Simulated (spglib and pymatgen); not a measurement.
Film: Cu4SnP10, R3m, hexagonal axes (No. 160), a = b = 7.2566 Å, c = 17.7296 Å, α = β = 90.00°, γ = 120.00°.

Substrate: GaN, P6₃mc (No. 186), a = b = 3.1889 Å, c = 5.1924 Å, α = β = 90.00°, γ = 120.00°; face (110).

### Question
Find a small coincidence cell for low-index faces of Cu4SnP10 on GaN (110), and its misfit.

### Answer
Several could match; the one computed here: lattice matching after Zur and McGill, cells up to 250 Å², about 3 % in length and 1 % in angle, strain as put on the film; geometry alone, chemistry at the interface ignored.

| film face | film meshes | substrate meshes | area (Å²) | side 1 (Å) | side 2 (Å) | angle (°) | strain 1 (%) | strain 2 (%) |
|---|---|---|---|---|---|---|---|---|
| (001) | none | – | – | – | – | – | – | – |
| (100) | none | – | – | – | – | – | – | – |
| (110) | 3 | 8 | 229.4 | 10.38 | 22.09 | 90.0 | +1.3 | +1.7 |
| (012) | none | – | – | – | – | – | – | – |

GaN: Coordinates from mp-804 of the Materials Project (computed, not measured).

Coordinates from mp-34126 of the Materials Project (computed, not measured). By spglib and pymatgen, symprec 0.01 Å.
